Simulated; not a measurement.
The gradient vanishes at this geometry of [Al(Me)3(OH2)]+.

```xyz
16

Al    -0.1239    -0.2693     0.1104
C      1.1850     1.2622    -1.0854
H      1.7588     0.5361    -1.6516
H      1.6861     1.7611    -0.2635
H      0.4037     1.7989    -1.6120
C      1.1734    -0.9619     1.3814
H      1.6401    -0.1945     2.0030
H      1.9726    -1.5013     0.8682
H      0.6710    -1.6748     2.0449
C     -1.3156    -0.9189    -1.2804
H     -1.8882    -0.1329    -1.7778
H     -2.0264    -1.6246    -0.8360
H     -0.7590    -1.4579    -2.0502
O     -1.2228     0.9447     1.1583
H     -2.1188     1.2257     0.9187
H     -1.0362     1.2074     2.0723
```
Charge +1, spin multiplicity 2.

Question: Minimum or saddle, according to B3LYP (VWN5)/def2-TZVP, unrestricted?

Answer: Minimum. Harmonic wavenumbers (cm⁻¹): 68, 96, 101, 106, 109, 160, 164, 172, 239, 274, 336, 388 (the lowest ones). No other multiplicity that converged ends lower. At this point <S²> = 0.75.
